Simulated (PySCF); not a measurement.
Gas-phase reaction: Si + HCl = SiHCl

Energies from PySCF (xtb for GFN2), thermal terms from the rigid-rotor harmonic-oscillator model, ideal gas at 1 bar. † marks an energy on the PBE0/def2-TZVP geometry and frequencies; other levels use their own. CCSD(T) freezes the core. Open shells (unrestricted): Si (multiplicity 3); the rest are closed-shell singlets. GFN2 has no spin-polarisation term. Spin-orbit splitting is ignored; it lowers the true energy and changes the entropy of Si. B3LYP is the form with VWN-RPA correlation. SiHCl: computed as isolated molecules; such fragments, hydroxides, amides, oligomers or adducts are transient or little studied in the gas. CCSD(T) isn't extrapolated to the basis-set limit.

```
level                ΔH°(298 K), kJ
-------------------  --------------
B3LYP/def2-TZVP†               -300
BLYP/def2-TZVP†                -301
CCSD(T)/def2-TZVPP†            -285
GFN2-xTB                 (withheld)
HF/def2-TZVP†            (withheld)
PBE/def2-SVP                   -305
PBE/def2-TZVP†           (withheld)
PBE0/def2-SVP†                 -293
r2SCAN/def2-TZVP†        (withheld)
ωB97X-V/def2-TZVP†             -314
```

Question: What belongs in the gaps?

Answer: 
- GFN2-xTB, ΔH°(298 K), kJ: -403
- HF/def2-TZVP†, ΔH°(298 K), kJ: -212
- PBE/def2-TZVP†, ΔH°(298 K), kJ: -306
- r2SCAN/def2-TZVP†, ΔH°(298 K), kJ: -301
